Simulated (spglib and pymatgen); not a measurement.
**SmInAu: one structure**

```cif
data_Au3In3Sm3
_chemical_formula_sum 'Sm3 In3 Au3'
_space_group_name_H-M_alt 'P-62m'
_space_group_IT_number 189
_space_group_name_Hall 'P -6 -2'
_cell_length_a 7.75565
_cell_length_b 7.75565
_cell_length_c 4.09772
_cell_angle_alpha 90.000
_cell_angle_beta 90.000
_cell_angle_gamma 120.000
loop_
_atom_site_label
_atom_site_type_symbol
_atom_site_symmetry_multiplicity
_atom_site_Wyckoff_symbol
_atom_site_fract_x
_atom_site_fract_y
_atom_site_fract_z
_atom_site_occupancy
Sm1 Sm 3 g 0.40840 0.40840 0.50000 1
In1 In 3 f 0.00000 0.25468 0.00000 1
Au1 Au 1 b 0.00000 0.00000 0.50000 1
Au2 Au 2 c 0.33333 0.66667 0.00000 1
```

**Question.** List the strongest reflections for Mo Kα radiation (λ = 0.71073 Å).

**Answer.** Simulated powder pattern, Mo Kα, λ = 0.71073 Å (kinematic, ideal powder, no thermal factors, no anomalous dispersion; the 30 strongest lines at most, above 1 %, up to 2θ = 45°):

```json
[
 {"2θ (°)": "10.52", "d (Å)": "3.878", "I/Imax (%)": "17", "hkl": "(1 1 -2 0)"},
 {"2θ (°)": "11.66", "d (Å)": "3.498", "I/Imax (%)": "11", "hkl": "(1 0 -1 1)"},
 {"2θ (°)": "14.50", "d (Å)": "2.817", "I/Imax (%)": "72", "hkl": "(1 1 -2 1)"},
 {"2θ (°)": "15.73", "d (Å)": "2.597", "I/Imax (%)": "100", "hkl": "(2 0 -2 1)"},
 {"2θ (°)": "16.09", "d (Å)": "2.539", "I/Imax (%)": "32", "hkl": "(2 1 -3 0)"},
 {"2θ (°)": "18.27", "d (Å)": "2.239", "I/Imax (%)": "48", "hkl": "(3 0 -3 0)"},
 {"2θ (°)": "18.96", "d (Å)": "2.158", "I/Imax (%)": "43", "hkl": "(2 1 -3 1)"},
 {"2θ (°)": "19.98", "d (Å)": "2.049", "I/Imax (%)": "28", "hkl": "(0002)"},
 {"2θ (°)": "21.12", "d (Å)": "1.939", "I/Imax (%)": "10", "hkl": "(2 2 -4 0)"},
 {"2θ (°)": "21.99", "d (Å)": "1.863", "I/Imax (%)": "8.7", "hkl": "(3 1 -4 0)"},
 {"2θ (°)": "24.19", "d (Å)": "1.696", "I/Imax (%)": "11", "hkl": "(3 1 -4 1)"},
 {"2θ (°)": "25.76", "d (Å)": "1.594", "I/Imax (%)": "17", "hkl": "(2 1 -3 2)"},
 {"2θ (°)": "27.20", "d (Å)": "1.511", "I/Imax (%)": "31", "hkl": "(3 0 -3 2)"},
 {"2θ (°)": "28.06", "d (Å)": "1.466", "I/Imax (%)": "13", "hkl": "(4 1 -5 0)"},
 {"2θ (°)": "28.53", "d (Å)": "1.442", "I/Imax (%)": "39", "hkl": "(3 2 -5 1)"},
 {"2θ (°)": "29.23", "d (Å)": "1.408", "I/Imax (%)": "8.1", "hkl": "(2 2 -4 2)"},
 {"2θ (°)": "29.84", "d (Å)": "1.380", "I/Imax (%)": "7.8", "hkl": "(4 1 -5 1)"},
 {"2θ (°)": "29.88", "d (Å)": "1.378", "I/Imax (%)": "7.0", "hkl": "(3 1 -4 2)"},
 {"2θ (°)": "32.02", "d (Å)": "1.288", "I/Imax (%)": "7.7", "hkl": "(1 1 -2 3)"},
 {"2θ (°)": "32.33", "d (Å)": "1.276", "I/Imax (%)": "12", "hkl": "(5 0 -5 1)"},
 {"2θ (°)": "32.62", "d (Å)": "1.265", "I/Imax (%)": "13", "hkl": "(2 0 -2 3)"},
 {"2θ (°)": "34.09", "d (Å)": "1.212", "I/Imax (%)": "6.6", "hkl": "(4 2 -6 1)"},
 {"2θ (°)": "34.37", "d (Å)": "1.203", "I/Imax (%)": "7.7", "hkl": "(2 1 -3 3)"},
 {"2θ (°)": "34.69", "d (Å)": "1.192", "I/Imax (%)": "13", "hkl": "(4 1 -5 2)"},
 {"2θ (°)": "35.77", "d (Å)": "1.157", "I/Imax (%)": "8.3", "hkl": "(5 1 -6 1)"},
 {"2θ (°)": "38.59", "d (Å)": "1.076", "I/Imax (%)": "8.2", "hkl": "(5 2 -7 0)"},
 {"2θ (°)": "40.69", "d (Å)": "1.022", "I/Imax (%)": "13", "hkl": "(3 2 -5 3)"},
 {"2θ (°)": "43.82", "d (Å)": "0.952", "I/Imax (%)": "11", "hkl": "(5 2 -7 2)"},
 {"2θ (°)": "44.71", "d (Å)": "0.934", "I/Imax (%)": "5.6", "hkl": "(5 3 -8 1)+(7 0 -7 1)"},
 {"2θ (°)": "44.85", "d (Å)": "0.932", "I/Imax (%)": "6.3", "hkl": "(3 0 -3 4)"}
]
```

Coordinates from mp-621351 of the Materials Project (computed, not measured). Worked out with spglib and pymatgen to 0.01 Å.
